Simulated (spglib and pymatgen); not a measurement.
**TmSb in Fm-3m**

Space group Fm-3m (No. 225); a = b = c = 6.1194 Å, α = β = γ = 90.00°

```csv
atom,site,symmetry,x,y,z
Tm,4b,m-3m,0.5000,0.5000,0.5000
Sb,4a,m-3m,0.0000,0.0000,0.0000
```

All Tm atoms are moved by 0.15 Å along [111], the rest is kept.

Q: What space group results, and how do the sites split?

A: Trigonal, point group 3m (order 6, from 48), Pearson symbol hR2. (No energy is implied.) Sites in one of the equivalent settings:

Space group R3m, hexagonal axes (No. 160); a = b = 4.3271 Å, c = 10.5991 Å, α = β = 90.00°, γ = 120.00°

```
atom  site  symmetry       x       y       z
----  ----  --------  ------  ------  ------
Tm      3a        3m  0.0000  0.0000  0.4858
Sb      3a        3m  0.0000  0.0000  0.0000
```

Coordinates from mp-2520 of the Materials Project (computed, not measured). Worked out with spglib and pymatgen to 0.01 Å.
